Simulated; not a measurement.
# AlSiPb (built on the sites of a database entry of SrAlSi): following an unstable mode, part 2 of 2

Which phase does AlSiPb (built on the sites of a database entry of SrAlSi) fall into along its unstable mode, and how much energy does it gain?

DFT PBEsol, scalar-relativistic, plane waves, PAW.

So far, highest frequency on the path or at a solved wavevector (cm⁻¹): step 2 (response at finite wavevector) 415. Also lowest frequency on the path (cm⁻¹): step 2 -87.5.

The structure was built from a prototype and need not be the compound's stable phase.

### Step 6. Relaxing from the distorted cell

Starting from the lowest point found, all atoms and the cell are let go, so that strain and other modes of the same symmetry can join in.

Contents of input.yaml:

```yaml
crystal:
  lattice:
    - [-2.1250287532, -3.680651129, 0.0]
    - [-4.2500517568, 3.3196e-06, 0.0]
    - [0.0, 0.0, -8.6744530231]
  atoms:
    - { symbol: Pb, position: [1.0, 0.0, 0.5] }
    - { symbol: Pb, position: [1.0, 0.0, 0.0] }
    - { symbol: Al, position: [0.6666666667, 0.6666666667, 0.2753618297] }
    - { symbol: Al, position: [0.6666666667, 0.6666666667, 0.7246381703] }
    - { symbol: Si, position: [0.3333333333, 0.3333333333, 0.2293783996] }
    - { symbol: Si, position: [0.3333333333, 0.3333333333, 0.7706216004] }
kpoints:
  mp_grid: { grid: [9, 9, 4] }
hamiltonian:
  xc: pbesol
scf:
  occupations: { method: methfessel_paxton, width: 0.15 }
output:
  forces: true
  stress: true
  eigenvalues: true
relax:
  adjacent_minimum: "off"
  f_tol: 0.002
  max_steps: 120
  cell: { stress_tol: 0.03 }
```

Run with:

```sh
dft run input.yaml --threads 8 --pin off --max-ram 14336MiB --backend cpu --events-out ev --progress --plain --runs-dir out
```

Numbers of over 12 decimals in the logs are rounded to 6 here.

What it wrote:

```text
[...]
Crystal: 6 atoms, lattice volume = 135.694 Å³
Basis set: ecut = 420 eV, 2663 PW (Γ), exchange–correlation on 60×60×120 points (8 copies of the dense FFT grid, shifted against one another)
Bands: 27, of which v1, the nominal top of the filled ones, is band 21 counted from 1 (20 counted from 0)
Symmetry: 12 space group operations
[...]
k-points: 36 of 324 (time reversal used)
[...]
SCF iter   1: F=—  HF=-25800.474013 eV  |F-HF|=—  |Δ(HF+E_count)|=         —  Δρ=2.64e-3  dr2=2.50e-2  ethr=1.77e-3  ⟨swp⟩=7.2  Hψ=5026  notcnv=0
[...]
SCF iter   7: F=-25800.465359 eV  HF=-25800.465359 eV  |F-HF|=7.49e-9  |Δ(HF+E_count)|=   2.51e-8  S|Δr|=    0.00e0  Δρ=4.05e-6  dr2=1.77e-8  ethr=2.38e-10  ⟨swp⟩=9.4  Hψ=5008  notcnv=0
SCF 1 converged in 7 iterations: F = -25800.465359 eV  dr2 = 1.77e-8
[...]
relax step   1: F+E_penalty+E_count = -25800.46535850 eV  Δ(F+E_penalty+E_count) = +0.000e0 eV  max|allowed force component| = 4.828e-2 eV/Å  Δτ_max = 0.0000 Å  P = -0.430 GPa  Ω = 135.694 Å³  (7 SCF iters, dr2 threshold 1.00e-7 eV, accepted)
Crystal: 6 atoms, lattice volume = 135.295 Å³
Basis set: ecut = 420 eV, 2651 PW (Γ), exchange–correlation on 60×60×120 points (8 copies of the dense FFT grid, shifted against one another)
[...]
iter 1 solved again at ethr=3.71e-6 eV; its pass at ethr=3.10e-3 eV (dr2=1.56e-3 eV) is discarded
[...]
SCF iter   5: F=-25800.477357 eV  HF=-25800.477357 eV  |F-HF|=8.69e-9  |Δ(HF+E_count)|=   2.73e-7  S|Δr|=    0.00e0  Δρ=6.52e-6  dr2=8.28e-8  ethr=1.43e-9  ⟨swp⟩=6.9  Hψ=4527  notcnv=0
SCF 2 converged in 5 iterations: F = -25800.477357 eV  dr2 = 8.28e-8
relax step   2: F+E_penalty+E_count = -25800.47735686 eV  Δ(F+E_penalty+E_count) = -1.200e-2 eV  max|allowed force component| = 5.789e-2 eV/Å  Δτ_max = 0.0143 Å  P = +0.029 GPa  Ω = 135.295 Å³  energy of the carried Pulay correction = +6.935e-5 eV  (5 SCF iters, dr2 threshold 6.00e-7 eV, accepted)
Crystal: 6 atoms, lattice volume = 135.914 Å³
Basis set: ecut = 420 eV, 2627 PW (Γ), exchange–correlation on 60×60×120 points (8 copies of the dense FFT grid, shifted against one another)
[...]
SCF iter   5: F=-25800.487490 eV  HF=-25800.487490 eV  |F-HF|=2.55e-8  |Δ(HF+E_count)|=   3.67e-7  S|Δr|=    0.00e0  Δρ=1.01e-5  dr2=1.88e-7  ethr=1.03e-9  ⟨swp⟩=5.4  Hψ=4968  notcnv=0
SCF 3 converged in 5 iterations: F = -25800.487490 eV  dr2 = 1.88e-7
relax step   3: F+E_penalty+E_count = -25800.48748953 eV  Δ(F+E_penalty+E_count) = -1.013e-2 eV  max|allowed force component| = 2.339e-2 eV/Å  Δτ_max = 0.0472 Å  P = +0.035 GPa  Ω = 135.914 Å³  energy of the carried Pulay correction = -3.812e-5 eV  (5 SCF iters, dr2 threshold 4.34e-7 eV, accepted)
[...]
relax step   4: F+E_penalty+E_count = -25800.48796403 eV  Δ(F+E_penalty+E_count) = -4.745e-4 eV  max|allowed force component| = 1.079e-2 eV/Å  Δτ_max = 0.0160 Å  P = +0.187 GPa  Ω = 135.239 Å³  energy of the carried Pulay correction = +7.919e-5 eV  (6 SCF iters, dr2 threshold 4.92e-8 eV, accepted)
[...]
relax step   5: F+E_penalty+E_count = -25800.48826879 eV  Δ(F+E_penalty+E_count) = -3.048e-4 eV  max|allowed force component| = 7.088e-4 eV/Å  Δτ_max = 0.0066 Å  P = -0.013 GPa  Ω = 135.738 Å³  energy of the carried Pulay correction = -7.538e-6 eV  (5 SCF iters, dr2 threshold 9.80e-8 eV, accepted)
[...]
SCF iter   1: F=—  HF=-25800.488510 eV  |F-HF|=—  |Δ(HF+E_count)|=         —  Δρ=2.95e-5  dr2=1.29e-7  ethr=3.14e-7  ⟨swp⟩=3.6  Hψ=7869  notcnv=0
eigensolver tolerance schedule: the retry pair's looser diagonalisation over-reported the residual by 1025.76 of it (diagonalisation noise at 0.12 of the residual, at the tolerance the schedule requests for it); recorded, not acted on — ethr = c·dr2/N_el stays at c = 1.0e-1
[...]
SCF iter   2: F=—  HF=-25800.488475 eV  |F-HF|=—  |Δ(HF+E_count)|=   3.54e-5  S|Δr|=    0.00e0  Δρ=1.56e-5  dr2=3.71e-8  ethr=3.06e-10  ⟨swp⟩=2.5  Hψ=1712  notcnv=0
[...]
SCF iter   5: F=-25800.488475 eV  HF=-25800.488475 eV  |F-HF|=3.64e-12  |Δ(HF+E_count)|=  3.64e-12  S|Δr|=    0.00e0  Δρ=6.82e-8  dr2=1.22e-11  ethr=1.00e-12  ⟨swp⟩=6.4  Hψ=5377  notcnv=0
SCF 6 converged in 5 iterations: F = -25800.488475 eV  dr2 = 1.22e-11
relax step   6: F+E_penalty+E_count = -25800.48847499 eV  Δ(F+E_penalty+E_count) = -2.062e-4 eV  max|allowed force component| = 7.437e-4 eV/Å  Δτ_max = 0.0000 Å  P = -0.012 GPa  Ω = 135.738 Å³  stress off target by 1.66e-2 GPa  SCF on the basis re-selected at this cell (its energy is not comparable with the rows above)  (5 SCF iters)
basis re-selected at this cell: Δ(F+E_penalty+E_count) = -2.062e-4 eV, ΔP = +0.001 GPa vs the last step (what re-selecting the basis moved, of the pressure what is left beyond the Pulay correction that the steps carried, after the strain that the cell walked since its last selection, with what the two solves' SCF thresholds leave and, on support functions, any second-order correction that the steps lacked; it is no m [...]
SCF converged after 5 iterations
[...]
Free energy (F): -25800.488475 eV
[...]
Internal energy: -25800.485879 eV  (E = F + TS)
E sigma→0 (E₀):  -25800.487826 eV
Entropy (-TS):   -0.002596 eV (-0.433 meV/atom)
Fermi energy:    8.665790 eV
[...]
--- Forces (eV/Å), atoms counted from 1 ---
  atom   1  Pb    -0.00000000     0.00000000    -0.00000000
  atom   2  Pb     0.00000000     0.00000000     0.00000000
  atom   3  Al     0.00000000     0.00000000     0.00074367
  atom   4  Al     0.00000000     0.00000000    -0.00074367
  atom   5  Si    -0.00000000     0.00000000    -0.00071463
  atom   6  Si     0.00000000     0.00000000     0.00071463
  max |Σ_I F_I| component: 7.86e-17 eV/Å
--- Stress (GPa, compression-positive) ---
       -0.016603      -0.000000      -0.000000
       -0.000000      -0.016603      -0.000000
       -0.000000      -0.000000      -0.001614
  P = ⅓ Tr σ = -0.0116 GPa (-0.116 kbar)
--- Band table (eV; the first three rows and the last of 36) ---
  k-point 0: bands = [... 17 lower, 7.9311, 7.9311, 9.0694, 9.0694, 9.1967, 9.9213, 10.3764, 10.9109, ... 2 higher]
  k-point 1: bands = [... 17 lower, 7.8993, 7.8993, 8.6607, 9.1930, 9.1930, 9.9268, 10.2348, 10.2348, ... 2 higher]
  k-point 2: bands = [... 17 lower, 7.7492, 7.8528, 7.8528, 9.4788, 9.4788, 9.6993, 9.6993, 10.0592, ... 2 higher]
  k-point 35: bands = [... 17 lower, 5.2337, 6.0874, 6.3685, 6.6540, 7.4039, 10.8737, 11.2774, 11.6534, ... 2 higher]
--- Relaxed structure (5 steps of the walk, 5 accepted, 1 SCFs on fresh bases) ---
  F+E_penalty+E_count = -25800.48847499 eV   max|allowed force component| = 7.437e-4 eV/Å   (the final SCF, on the basis selected at the relaxed cell)
  cell:  # Å, volume = 135.7376 Å³
    - [-2.095951, -3.630288, 0]
    - [-4.191897, 3.2741438263369684e-6, 0]
    - [0, 0, -8.919662]
  atoms:
    - { symbol: Pb, position: [1.000000, 0, 0.500000] }
    - { symbol: Pb, position: [1.000000, 0, 0.0] }
    - { symbol: Al, position: [0.666667, 0.666667, 0.283083] }
    - { symbol: Al, position: [0.666667, 0.666667, 0.716917] }
    - { symbol: Si, position: [0.333333, 0.333333, 0.221748] }
    - { symbol: Si, position: [0.333333, 0.333333, 0.778252] }
```

Run time: 9.9 s. Hardware: 8 threads of Arm Neoverse V2, shared host; peak memory 0.57 GiB.

Step by step:

| step | energy less that of the first step (eV) | largest force component (eV/Å) | pressure (GPa) | volume (Å³) |
| --- | --- | --- | --- | --- |
| 1 | 0.0000 | 0.0483 | -0.43 | 135.69 |
| 2 | -0.0120 | 0.0579 | 0.03 | 135.30 |
| 3 | -0.0221 | 0.0234 | 0.04 | 135.91 |
| 4 | -0.0226 | 0.0108 | 0.19 | 135.24 |
| 5 | -0.0229 | 0.0007 | -0.01 | 135.74 |
| 6* | -0.0231 | 0.0007 | -0.01 | 135.74 |

Relaxation steps marked * repeat the geometry before them on a plane-wave basis chosen anew for their cell, so energy and pressure can jump there.

The run keeps the 12 symmetry operations that it works with, so distortions that break them were not tested.

| conventional cell, symmetrised | before | after | change |
| --- | --- | --- | --- |
| a (Å) | 4.250 | 4.192 | -1.4 % |
| b (Å) | 4.250 | 4.192 | -1.4 % |
| c (Å) | 8.674 | 8.920 | +2.8 % |
| volume (Å³/atom) | 22.62 | 22.62 | +0.0 % |

The atoms that moved most (Å, as changes of fractional coordinates times the final cell):

| atom | dx | dy | dz | length |
| --- | --- | --- | --- | --- |
| Al4 | 0.000 | 0.000 | 0.069 | 0.069 |
| Al3 | 0.000 | 0.000 | -0.069 | 0.069 |
| Si5 | 0.000 | 0.000 | 0.068 | 0.068 |
| Si6 | 0.000 | 0.000 | -0.068 | 0.068 |

Final coordinates:

```xyz
6
Lattice="-2.0960 -3.6303 0.0000 -4.1919 0.0000 0.0000 0.0000 0.0000 -8.9197" Properties=species:S:1:pos:R:3 pbc="T T T"
Pb   -2.0960   -3.6303   -4.4598
Pb   -2.0960   -3.6303    0.0000
Al   -4.1919   -2.4202   -2.5250
Al   -4.1919   -2.4202   -6.3947
Si   -2.0959   -1.2101   -1.9779
Si   -2.0959   -1.2101   -6.9417
```

This step gave:

```
pressure : -0.01161 GPa
```

The distorted start has space group P-6m2; the relaxation ends in P-6m2.

### Step 7. The new phase in its own primitive cell

The relaxed structure is symmetrised, reduced to its primitive cell and relaxed tightly, as its phonons need.

input.yaml, the sections that differ from step 6:

```yaml
crystal:
  lattice:
    - [4.1918968923, 0.0, 0.0]
    - [-2.0959484461, 3.6302891987, 0.0]
    - [0.0, 0.0, 8.9196619533]
  atoms:
    - { symbol: Pb, position: [0.0, 0.0, 0.5] }
    - { symbol: Pb, position: [0.0, 0.0, 0.0] }
    - { symbol: Al, position: [0.3333333333, 0.6666666667, 0.7169170952] }
    - { symbol: Al, position: [0.3333333333, 0.6666666667, 0.2830829048] }
    - { symbol: Si, position: [0.6666666667, 0.3333333333, 0.7782521431] }
    - { symbol: Si, position: [0.6666666667, 0.3333333333, 0.2217478569] }
relax:
  adjacent_minimum: "off"
  f_tol: 0.001
  max_steps: 60
  cell: { stress_tol: 0.01 }
# kpoints, hamiltonian, scf, output: as in step 6
```

What it wrote:

```text
[...]
Crystal: 6 atoms, lattice volume = 135.738 Å³
Basis set: ecut = 420 eV, 2603 PW (Γ), exchange–correlation on 60×60×120 points (8 copies of the dense FFT grid, shifted against one another)
Bands: 27, of which v1, the nominal top of the filled ones, is band 21 counted from 1 (20 counted from 0)
Symmetry: 12 space group operations
[...]
cell:  # Å, volume = 135.7183 Å³
    - [4.191508, -2.8864982963434237e-11, 0]
    - [-2.095754, 3.629953, 0]
    - [0, 0, 8.920048]
  atoms:
    - { symbol: Pb, position: [0, 0, 0.5] }
    - { symbol: Pb, position: [0, 0, 0] }
    - { symbol: Al, position: [0.333333, 0.666667, 0.716919] }
    - { symbol: Al, position: [0.333333, 0.666667, 0.283081] }
    - { symbol: Si, position: [0.666667, 0.333333, 0.778253] }
    - { symbol: Si, position: [0.666667, 0.333333, 0.221747] }
[key lines of the parts left out:]
SCF converged after 5 iterations
Free energy (F): -25800.488476 eV
Fermi energy:    8.667337 eV
P = ⅓ Tr σ = -0.0003 GPa (-0.003 kbar)
```

The job ended after 5 s (8 threads; peak memory 0.55 GiB; 36 s of CPU time).

Little changed from the start: no atom moved by 0.005 Å and no cell edge by 0.1 %.

Numbers from this step:

```yaml
pressure: -2.93e-4 GPa
```

The largest force component left is 0.35 meV/Å and the pressure is 0.000 GPa, within the tolerances set. The cell now holds 22.62 Å³/atom.

### Step 8. Modes of the new phase, k-mesh 9×9×4

A relaxed structure may still be a saddle point, so its zone-centre modes are computed. No field response is asked, since the mesh shows no gap.

Contents of input.yaml:

```yaml
crystal:
  lattice:
    - [4.1915084069, 0.0, 0.0]
    - [-2.0957542034, 3.6299527606, 0.0]
    - [0.0, 0.0, 8.9200479244]
  atoms:
    - { symbol: Pb, position: [0.0, 0.0, 0.5] }
    - { symbol: Pb, position: [0.0, 0.0, 0.0] }
    - { symbol: Al, position: [0.3333333333, 0.6666666667, 0.7169194235] }
    - { symbol: Al, position: [0.3333333333, 0.6666666667, 0.2830805765] }
    - { symbol: Si, position: [0.6666666667, 0.3333333333, 0.778252641] }
    - { symbol: Si, position: [0.6666666667, 0.3333333333, 0.221747359] }
kpoints:
  mp_grid: { grid: [9, 9, 4] }
hamiltonian:
  xc: pbesol
scf:
  occupations: { method: methfessel_paxton, width: 0.15 }
output:
  eigenvalues: true
phonons:
  method: dfpt
```

What it wrote:

```text
[...]
Crystal: 6 atoms, lattice volume = 135.718 Å³
Basis set: ecut = 420 eV, 2603 PW (Γ), exchange–correlation on 60×60×120 points (8 copies of the dense FFT grid, shifted against one another)
Bands: 27, of which v1, the nominal top of the filled ones, is band 21 counted from 1 (20 counted from 0)
Symmetry: 12 space group operations
k-points: 95 of 324 (irreducible under 2 space group operations, time reversal used)
[...]
SCF iter   1: F=—  HF=-25800.496202 eV  |F-HF|=—  |Δ(HF+E_count)|=         —  Δρ=2.69e-3  dr2=2.36e-2  ethr=1.77e-3  ⟨swp⟩=7.3  Hψ=13541  notcnv=0
[...]
SCF iter  10: F=-25800.488476 eV  HF=-25800.488476 eV  |F-HF|=3.64e-12  |Δ(HF+E_count)|=  1.09e-11  S|Δr|=    0.00e0  Δρ=5.88e-8  dr2=7.74e-12  ethr=1.00e-12  ⟨swp⟩=9.3  Hψ=13308  notcnv=0
SCF 1 converged in 10 iterations: F = -25800.488476 eV  dr2 = 7.74e-12
[...]
DFPT response loops at Γ: preconditioner auto → Kerker (q_TF=auto, 2.244 Å⁻¹) (partly filled bands, converged f_vac=0.000); β = 1.00, the filter's whole step (`scf.mixing.beta` (0.50) is not read by the response loops under this deck's `scf.mixing.preconditioner`; to damp them name `kerker` or `kerker_dos`, under which they read `scf.mixing.beta`, and type it under 1.00, their step now; both keys bind the ground state too); Broyden in place of MSR1
SCF converged after 10 iterations
[...]
Free energy (F): -25800.488476 eV
[...]
Internal energy: -25800.485881 eV  (E = F + TS)
E sigma→0 (E₀):  -25800.487828 eV
Entropy (-TS):   -0.002596 eV (-0.433 meV/atom)
Fermi energy:    8.667337 eV
[...]
--- Band table (eV; the first three rows and the last of 95) ---
  k-point 0: bands = [... 17 lower, 7.9330, 7.9330, 9.0719, 9.0719, 9.1998, 9.9244, 10.3793, 10.9135, ... 2 higher]
  k-point 1: bands = [... 17 lower, 7.9012, 7.9012, 8.6630, 9.1955, 9.1955, 9.9301, 10.2373, 10.2373, ... 2 higher]
  k-point 2: bands = [... 17 lower, 7.7504, 7.8547, 7.8547, 9.4814, 9.4814, 9.7017, 9.7017, 10.0628, ... 2 higher]
  k-point 94: bands = [... 17 lower, 4.7031, 7.0925, 7.1206, 8.0207, 8.5532, 9.9010, 10.0120, 11.2851, ... 2 higher]
--- Phonons (Γ-DFPT): 8 representative perturbations + reference, on 95 of 324 k-points (Σ response iterations 24) ---
  k mesh reduced under 2 symmetry operations, with k and −k counted as one. Each operation leaves every solved perturbation unchanged. A smaller set is not used because it would not reduce the number of displacements times k-points to solve
  ASR residual: 6.544e-5 → 0.000e0 eV/Å²; symmetrization residual: 1.033e-5 eV/Å²
  ASR residual per site (eV/Å²): 6.54e-5 6.28e-5 1.70e-5 1.70e-5 4.32e-6 4.32e-6
  Γ frequencies (cm⁻¹): 0.00 0.00 0.00 39.90 39.90 60.48 60.48 69.05 94.21 94.21 108.18 137.93 143.02 151.96 379.36 379.36 386.64 386.64
  non-analytic LO–TO correction: not included (Born effective charges unavailable; polar crystals: no LO–TO splitting at Γ)
```

It took 38 s on 8 threads; peak memory 1.6 GiB.

This step gave:

| Property | Result |
| --- | --- |
| sum-rule residual before enforcement | 6.54e-5 eV/Å² |
| highest optical mode at the zone centre (no LO-TO term) | 386.6 cm⁻¹ |
| lowest optical zone-centre mode | 39.9 cm⁻¹ |

Patterns of degenerate modes are one choice out of their space. The modes at Γ (shares of kinetic energy by element, %):

| mode | frequency (cm⁻¹) | symmetry | Pb % | Al % | Si % |
| --- | --- | --- | --- | --- | --- |
| 1 | 0.0 | acoustic | 79 | 10 | 11 |
| 2 | 0.0 | acoustic | 79 | 10 | 11 |
| 3 | 0.0 | acoustic | 79 | 10 | 11 |
| 4 | 39.9 | E' | 99 | 0 | 0 |
| 5 | 39.9 | E' | 99 | 0 | 0 |
| 6 | 60.5 | E' | 21 | 35 | 44 |
| 7 | 60.5 | E' | 21 | 35 | 44 |
| 8 | 69.0 | A2'' | 100 | 0 | 0 |
| 9 | 94.2 | E'' | 0 | 47 | 53 |
| 10 | 94.2 | E'' | 0 | 47 | 53 |
| 11 | 108.2 | A2'' | 11 | 0 | 88 |
| 12 | 137.9 | A1' | 0 | 97 | 3 |
| 13 | 143.0 | A1' | 0 | 3 | 97 |
| 14 | 152.0 | A2'' | 10 | 89 | 1 |
| 15 | 379.4 | E'' | 0 | 53 | 47 |
| 16 | 379.4 | E'' | 0 | 53 | 47 |
| 17 | 386.6 | E' | 0 | 55 | 45 |
| 18 | 386.6 | E' | 0 | 55 | 45 |

Displacements in mode 4 (39.9 cm⁻¹), the largest set to 1:
```
Pb1  1.00  0.00  0.00
Pb2 -0.93  0.00  0.00
Al3 -0.09  0.00  0.00
Al4 -0.09  0.00  0.00
Si5 -0.17  0.00  0.00
Si6 -0.17  0.00  0.00
```

Displacements in mode 10 (94.2 cm⁻¹), the largest set to 1:
```
Pb1  0.00  0.00  0.00
Pb2  0.00  0.00  0.00
Al3 -0.95 -0.82  0.00
Al4  0.95  0.82  0.00
Si5 -1.00 -0.86  0.00
Si6  1.00  0.86  0.00
```

Before it was imposed, the acoustic sum rule was missed by 6.5e-5 eV/Å². Small misses are needed for a sound result but don't prove that mesh and cutoff are converged. The lowest optical mode is real, 39.9 cm⁻¹.

### Step 9. Summary of results

* unstable mode of the parent: q = (0, 0, -0.5), 88i cm⁻¹
* depth at the lowest point sampled: 5.83 meV/atom
* largest atomic shift at that point: 0.22 Å
* space group reached (within 0.01 Å): P-6m2
* energy gained over the parent (first relaxation, on the mesh of the frozen mode): 9.60 meV/atom
* volume per atom, phase reached: 22.6 Å³
* lowest optical zone-centre mode, phase reached: 39.9 cm⁻¹
* highest optical mode at the zone centre (no LO-TO term), phase reached: 387 cm⁻¹

Along this mode the structure falls into P-6m2, 9.60 meV/atom below the parent. At the parent's cell the well is 5.826 meV/atom deep on the steps tried, with its lowest point at a shift of 0.22 Å. Relaxing atoms and cell changes the gain by +3.77 meV/atom against the lowest step (energies at zero smearing). The end point has the space group of the parent. The new phase has no imaginary mode at the zone centre of its cell; other wavevectors were not checked. Of the 2 patterns followed to their end from this parent, this one ends 26.2 meV/atom above the lowest, Imm2. Each path keeps the symmetry of its pattern, so a lower phase may lie along a pattern not tried. The q mesh stands for a supercell only 8.5 Å across, so branches between the solved wavevectors are rough. With no gap, or one that is small against the smearing, the frequencies hang on the k mesh and the smearing, most of all near Kohn anomalies. The phonon runs are without spin polarisation, although the cell has an odd electron count. Spin-orbit coupling is left out, which can matter for the heavy elements here. A phonon run warned that its eigensolver left some bands unconverged in a pass. The starting cell was built on a prototype and not taken from a measurement, so the phase need not exist.

[Logs are printed without paths, hosts, clocks, repeated set-up lines and the standing remarks that a program may print on its own settings, such as how far it seeks lower states.]

[Hosts, paths, dates, database ids (printed as entryN), source tags and the programs' standing remarks are cut or masked in the printed files.]
